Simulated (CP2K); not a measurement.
Band structure of LiAg₃ (P1, 4 atoms in the cell).

```yaml
crystal:
  lattice:
    - [4.95795, 0.00000, 0.00000]
    - [1.65969, 4.67191, 0.00000]
    - [-3.30882, -2.33595, 2.85943]
  atoms:
    - { symbol: Li, position: [0.00600, 0.00101, 0.98997] }
    - { symbol: Ag, position: [0.74978, 0.25491, 0.51020] }
    - { symbol: Ag, position: [0.24289, 0.75955, 0.50727] }
    - { symbol: Ag, position: [0.50133, 0.48453, 0.99255] }
```

Method: PBEsol, GPW, DZVP-MOLOPT-SR-GTH basis, GTH-PBE potentials (GTH_POTENTIALS) (CP2K).

Settings: CUTOFF = 500 Ry; REL_CUTOFF = 40 Ry; SMEAR/METHOD = GAUSSIAN; SIGMA = 0.272 eV; KPOINTS/SCHEME = MACDONALD 5 5 6 0 0 0.08333333333; XC_FUNCTIONAL = PBE:PBESOL; Li/BASIS_SET = DZVP-MOLOPT-SR-GTH-q3; Li/POTENTIAL = GTH-PBE-q3; Ag/BASIS_SET = DZVP-MOLOPT-SR-GTH-q11; Ag/POTENTIAL = GTH-PBE-q11; METHOD = GPW; EPS_DEFAULT = 1e-10; EXTRAPOLATION = USE_GUESS; NGRIDS = 5.

The starting cell comes from a database of computed structures (which also holds hypothetical and non-ambient phases and stackings), without a prior relaxation at this level. Its atoms were displaced at random from the sites of space group no. 139. Values carry the incompleteness of an atom-centred basis. The potentials were made for another functional than the one used.

Levels in eV from the Fermi level, bands 16 to 21:
| point | 16 | 17 | 18 | 19 | 20 | 21 |
|---|---|---|---|---|---|---|
| Γ | -3.37 | -2.76 | 1.67 | 5.31 | 5.35 | 5.73 |
| X | -3.11 | -1.22 | -0.44 | -0.37 | -0.32 | 2.99 |
| Y | -3.30 | -1.45 | -1.39 | -0.31 | -0.19 | 4.78 |
| S | -3.20 | -2.47 | -2.13 | -1.28 | 4.15 | 7.07 |
| Z | -3.14 | -3.11 | -2.76 | 1.68 | 1.69 | 6.07 |
| S1 | -3.20 | -2.47 | -2.13 | -1.28 | 4.15 | 7.07 |
| N | -3.18 | -3.09 | -2.42 | 2.19 | 2.55 | 6.12 |
| P | -3.28 | -1.39 | -0.43 | -0.41 | -0.18 | 4.83 |
| Y1 | -3.29 | -1.45 | -1.40 | -0.30 | -0.19 | 4.77 |

Bands cross the Fermi level along this path, so the cell is metallic at this level.

Higher empty bands are left out: an atom-centred basis made for the valence describes them poorly.
